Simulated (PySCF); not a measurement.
Gas-phase reaction: InBr + 2 BrCl = InBr3 + 2 Cl

Energies from PySCF (xtb for GFN2), thermal terms from the rigid-rotor harmonic-oscillator model, ideal gas at 1 bar. † marks an energy on the PBE0/def2-TZVP geometry and frequencies; other levels use their own. CCSD(T) freezes the core. Open shells (unrestricted): Cl (multiplicity 2, electronic degeneracy 6); the rest are closed-shell singlets. GFN2 has no spin-polarisation term. Spin-orbit splitting is ignored; it lowers the true energy and changes the entropy of Cl. In: scalar-relativistic def2 core potential, no spin-orbit coupling. Br: all electrons, no relativistic terms. CCSD(T) isn't extrapolated to the basis-set limit; its ΔH°(298 K) is -103.6 kJ in def2-SVP and -41.8 kJ in def2-TZVPP. The harmonic model lacks anharmonicity and excited electronic states, which grow with temperature; levels with a mode under 35 cm⁻¹ are left out. Soft modes under 120 cm⁻¹ make the harmonic entropy rough for InBr3.

ΔH° and ΔS° at 298 K: BLYP/def2-TZVP† 51 kJ, -28 J/K; CCSD(T)/def2-SVP† -104 kJ, -28 J/K; CCSD(T)/def2-TZVPP† -42 kJ, -28 J/K; GFN2-xTB 162 kJ, -21 J/K; HF/def2-TZVP† -203 kJ, -28 J/K; M06-2X/def2-TZVP† -27 kJ, -28 J/K.

### Question
With the heat capacities included, give log10 K (1 bar) at 500, 600, 1200, 1600, 2500 K from BLYP/def2-TZVP†, CCSD(T)/def2-SVP†, CCSD(T)/def2-TZVPP†, GFN2-xTB, HF/def2-TZVP†, M06-2X/def2-TZVP†.

### Answer
| T (K) | BLYP/def2-TZVP† | CCSD(T)/def2-SVP† | CCSD(T)/def2-TZVPP† | GFN2-xTB | HF/def2-TZVP† | M06-2X/def2-TZVP† |
|---|---|---|---|---|---|---|
| 500 | -6.7 | 9.5 | 3.0 | -18.0 | 19.8 | 1.5 |
| 600 | -5.8 | 7.7 | 2.3 | -15.1 | 16.3 | 1.1 |
| 1200 | -3.2 | 3.5 | 0.8 | -7.7 | 7.8 | 0.2 |
| 1600 | -2.5 | 2.6 | 0.5 | -5.8 | 5.8 | 0.1 |
| 2500 | -1.6 | 1.6 | 0.3 | -3.6 | 3.7 | 0.0 |
